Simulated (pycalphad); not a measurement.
All values are pycalphad results on the COST 507 light-alloy database (1999) (1 atm), not direct measurements. No gas phase is included, though pure Al would boil below 2677 °C. The data set is of 1999 and partly superseded. Phase fractions are per mole of atoms. Kinetics are ignored, which matters at the lower temperatures.

Question: Give the equilibrium state of W-20.67Al (at.%) at 2677 °C.

Answer: 
```
T = 2950.00 K, P = 101325 Pa, N = 1 mol of atoms
G = -212605 J/mol, H = 84888 J/mol, S = 100.85 J/(mol K)  (SER reference)
chemical potentials (J/mol): W -207569, Al -231930
phase             fraction       x(W)      x(Al)
BCC_A2              0.7052     0.9522     0.0478
LIQUID              0.2948     0.4131     0.5869
```

Question: Give the equilibrium state of W-20.67Al (at.%) at 727 °C.

Answer: bcc, fraction 0.821, with 7.8 Al at.%; AL4W, fraction 0.179, with 80.0 Al at.%.

Database names, with the compositions (at.%) that they take in these runs: AL4W: Al 80 W 20. BCC_A2 is bcc.
